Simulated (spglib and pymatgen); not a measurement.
## BaWO$_{4}$ in C2/c

Space group C2/c (No. 15); a = 8.1230 Å, b = 12.7320 Å, c = 5.7082 Å, α = 90.00°, β = 134.60°, γ = 90.00°

```tsv
atom	site	symmetry	x	y	z
Ba	4e	2	0.0000	0.1263	0.7500
W	4e	2	0.0000	0.3790	0.2500
O	8f	1	0.1339	0.2985	0.1581
O	8f	1	0.2741	0.0431	0.3837
```

### Question
Decompose the zone-centre vibrations into irreducible representations and say which are IR or Raman active.

### Answer
Point group 2/m, 12 atoms in the primitive cell, 36 modes. Γ = 8Ag + 10Bg + 8Au + 10Bu. Acoustic: Au + 2Bu. IR active: 7Au + 8Bu. Raman active: 8Ag + 10Bg. Silent: none. (Labels as in phonopy's character tables, standard setting.)

### Question
Can this crystal be polar, piezoelectric or chiral, and how many independent tensor components has it?

### Answer
Point group: 2/m
Centre of inversion: yes
Chiral (Sohncke) group: no
Spontaneous polarisation: forbidden
Dielectric tensor: 4 independent; non-zero ε11, ε22, ε33, ε13
Piezoelectric tensor: all zero
Elastic tensor: 13 independent; non-zero C11, C12, C13, C15, C22, C23, C25, C33, C35, C44, C46, C55, C66

(Cartesian frame: b along y, a along x; Voigt indices.)

Coordinates from mp-565970 of the Materials Project (computed, not measured). (spglib and pymatgen; tolerance 0.01 Å.)
